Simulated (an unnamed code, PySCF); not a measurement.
Bond stretch in GeH, doublet.

UMP2/3-21G = unrestricted MP2 (frozen core)/3-21G run with PySCF 2.14.0; CASSCF(5,5)/aug-cc-pVTZ (unnamed code); UKS-PBE = unrestricted PBE/aug-cc-pVTZ (unnamed code).

Total energies in hartree (comparable only within one method and basis):

```json
[
 {"R / Å": "1.19", "UMP2/3-21G": "-2065.80508", "CASSCF(5,5)": "-2075.87961", "UKS-PBE": "-2077.16694"},
 {"R / Å": "1.30", "UMP2/3-21G": "-2065.84822", "CASSCF(5,5)": "-2075.92504", "UKS-PBE": "-2077.21108"},
 {"R / Å": "1.38", "UMP2/3-21G": "-2065.86677", "CASSCF(5,5)": "-2075.94426", "UKS-PBE": "-2077.22978"},
 {"R / Å": "1.43", "UMP2/3-21G": "-2065.87442", "CASSCF(5,5)": "-2075.95206", "UKS-PBE": "-2077.23738"},
 {"R / Å": "1.52", "UMP2/3-21G": "-2065.88249", "CASSCF(5,5)": "-2075.96010", "UKS-PBE": "-2077.24523"},
 {"R / Å": "1.58", "UMP2/3-21G": "-2065.88472", "CASSCF(5,5)": "-2075.96222", "UKS-PBE": "-2077.24729"},
 {"R / Å": "1.60", "UMP2/3-21G": "-2065.88502", "CASSCF(5,5)": "-2075.96248", "UKS-PBE": "-2077.24754"},
 {"R / Å": "1.65", "UMP2/3-21G": "-2065.88496", "CASSCF(5,5)": "-2075.96233", "UKS-PBE": "-2077.24736"},
 {"R / Å": "1.68", "UMP2/3-21G": "-2065.88443", "CASSCF(5,5)": "-2075.96176", "UKS-PBE": "-2077.24677"},
 {"R / Å": "1.77", "UMP2/3-21G": "-2065.88108", "CASSCF(5,5)": "-2075.95839", "UKS-PBE": "-2077.24335"},
 {"R / Å": "1.85", "UMP2/3-21G": "-2065.87639", "CASSCF(5,5)": "-2075.95390", "UKS-PBE": "-2077.23876"},
 {"R / Å": "1.96", "UMP2/3-21G": "-2065.86797", "CASSCF(5,5)": "-2075.94634", "UKS-PBE": "-2077.23094"},
 {"R / Å": "2.14", "UMP2/3-21G": "-2065.84919", "CASSCF(5,5)": "-2075.93253", "UKS-PBE": "-2077.21627"},
 {"R / Å": "2.42", "UMP2/3-21G": "-2065.82578", "CASSCF(5,5)": "-2075.91173", "UKS-PBE": "-2077.19296"},
 {"R / Å": "2.64", "UMP2/3-21G": "-2065.81611", "CASSCF(5,5)": "-2075.89809", "UKS-PBE": "-2077.17646"},
 {"R / Å": "2.87", "UMP2/3-21G": "-2065.81050", "CASSCF(5,5)": "-2075.88719", "UKS-PBE": "-2077.16300"},
 {"R / Å": "3.24", "UMP2/3-21G": "-2065.80624", "CASSCF(5,5)": "-2075.87668", "UKS-PBE": "-2077.15045"},
 {"R / Å": "3.56", "UMP2/3-21G": "-2065.80471", "CASSCF(5,5)": "-2075.87256", "UKS-PBE": "-2077.14517"},
 {"R / Å": "3.91", "UMP2/3-21G": "-2065.80396", "CASSCF(5,5)": "-2075.87065", "UKS-PBE": "-2077.14261"},
 {"R / Å": "4.35", "UMP2/3-21G": "-2065.80355", "CASSCF(5,5)": "-2075.86978", "UKS-PBE": "-2077.14156"},
 {"R / Å": "4.86", "UMP2/3-21G": "-2065.80336", "CASSCF(5,5)": "-2075.86947", "UKS-PBE": "-2077.14120"},
 {"R / Å": "5.69", "UMP2/3-21G": "-2065.80328", "CASSCF(5,5)": "-2075.86937", "UKS-PBE": "-2077.14108"},
 {"R / Å": "6.49", "UMP2/3-21G": "-2065.80327", "CASSCF(5,5)": "-2075.86937", "UKS-PBE": "-2077.14106"}
]
```

The unrestricted determinant behind UMP2/3-21G is spin-contaminated at 2.14 to 6.49 Å (<S²> up to 1.8, against 0.75 for a pure doublet). The unrestricted determinant behind UKS-PBE is spin-contaminated at 2.87 to 6.49 Å (<S²> up to 1.8, against 0.75 for a pure doublet).
